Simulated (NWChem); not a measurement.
Species: C2H5FOSi; SMILES O=C[C@H](F)[SiH3]

```xyz
10

O      0.8123     1.9885    -0.0389
C     -0.2010     1.3851     0.1877
C     -0.5136     0.0285    -0.3818
F     -1.7397    -0.3977     0.0856
Si     0.8266    -1.2780     0.0589
H     -1.0074     1.7782     0.8617
H     -0.5582     0.1235    -1.4839
H      0.3489    -2.5959    -0.4469
H      0.9783    -1.3235     1.5413
H      2.1116    -0.8996    -0.5911
```
Atoms are numbered in this order, from 1.

Program: NWChem. Pople sets run with spherical d functions. Geometry: optimised at PBE0/def2-SVP.

For level PBE/6-311++G**:

- highest occupied level (eV) = -6.35
- orbital gap (eV) = 3.83
- dipole (D) = 1.33

Question: How do the values read with level PBE/STO-3G instead?

Answer: 
| Item | Value |
|---|---|
| highest occupied level (eV) | -2.25 |
| orbital gap (eV) | 3.46 |
| dipole (D) | 1.07 |
